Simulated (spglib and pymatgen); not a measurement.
Space group Fm-3m (No. 225); a = 8.5626 Å, b = 8.5626 Å, c = 8.5626 Å, α = 90.00°, β = 90.00°, γ = 90.00°

| atom | site | symmetry | x | y | z |
|---|---|---|---|---|---|
| Ba | 8c | -43m | 0.2500 | 0.2500 | 0.2500 |
| Zr | 4b | m-3m | 0.5000 | 0.5000 | 0.5000 |
| In | 4a | m-3m | 0.0000 | 0.0000 | 0.0000 |
| O | 24e | 4m.m | 0.0000 | 0.0000 | 0.2538 |

Problem. How many optical modes are there at Γ, of which symmetry, and which show in IR and Raman spectra?

Solution. Point group m-3m, 10 atoms in the primitive cell, 30 modes. Γ = A1g + Eg + T1g + 2T2g + 5T1u + T2u. Acoustic: T1u. IR active: 4T1u. Raman active: A1g + Eg + 2T2g. Silent: T1g + T2u. (Labels as in phonopy's character tables, standard setting.)

Coordinates from mp-1228073 of the Materials Project (computed, not measured). (spglib and pymatgen; tolerance 0.01 Å.)
